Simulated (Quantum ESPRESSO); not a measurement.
**K2LiScF6 (Fm-3m) under strain**

```
CELL_PARAMETERS angstrom
      0.00000     4.14480     4.14480
      4.14480     0.00000     4.14480
      4.14480     4.14480     0.00000
ATOMIC_POSITIONS crystal
  K  0.25000 0.25000 0.25000
  K  0.75000 0.75000 0.75000
  Li 0.50000 0.50000 0.50000
  Sc 0.00000 0.00000 0.00000
  F  0.24529 0.24529 0.75471
  F  0.75471 0.75471 0.24529
  F  0.75471 0.24529 0.24529
  F  0.24529 0.75471 0.75471
  F  0.24529 0.75471 0.24529
  F  0.75471 0.24529 0.75471
```
The cell was made here from a computed Materials Project entry: atoms relaxed in the unchanged cell (PBE without dispersion, pw.x of a modified build of Quantum ESPRESSO, symmetry kept). The parent is K2LiScF6 in Fm-3m; whether this form has been observed was not checked. Stability against distortions was not tested. The run has no spin polarisation.

The last row's change in full: strained by +2 % along the cube axis and by -1 % across it, atoms relaxed (PBE, pw.x of Quantum ESPRESSO); the other rows go along the same path.

Method: field gradients by a PBE PAW density (pw.x of Quantum ESPRESSO, JTH datasets) with the all-electron reconstruction of Petrilli and co-workers, 22.5 Ha, k-mesh 5×5×5 through Γ. Values are those of the named site's first atom. Cores are frozen. Against all-electron runs on small test molecules, this scheme's |Vzz| missed by +10 % on K, +6 % on Li, −11 % on Sc, −6 to +4 % (−29 % in KF) on F.

Unchanged cell: Vzz Li (a.u.) = 0.000, Vzz Sc (a.u.) = 0.000, Vzz F1 (a.u.) = 0.298, Vzz F2 (a.u.) = 0.298.

### Question
How do these values move along the path (axial strain (%): -2, +2)?

### Answer
```json
[
 {"axial strain (%)": "-2", "Vzz Li (a.u.)": "-0.008", "Vzz Sc (a.u.)": "-0.026", "Vzz F1 (a.u.)": "0.304", "Vzz F2 (a.u.)": "0.293"},
 {"axial strain (%)": "0", "Vzz Li (a.u.)": "0.000", "Vzz Sc (a.u.)": "0.000", "Vzz F1 (a.u.)": "0.298", "Vzz F2 (a.u.)": "0.298"},
 {"axial strain (%)": "+2", "Vzz Li (a.u.)": "0.008", "Vzz Sc (a.u.)": "0.021", "Vzz F1 (a.u.)": "0.288", "Vzz F2 (a.u.)": "0.301"}
]
```

As single numbers, gradients under 0.02 a.u. lie near what cutoff and mesh leave (some 0.003 a.u. in our sweeps); these rows share cutoff and mesh counts, so their differences are steadier.
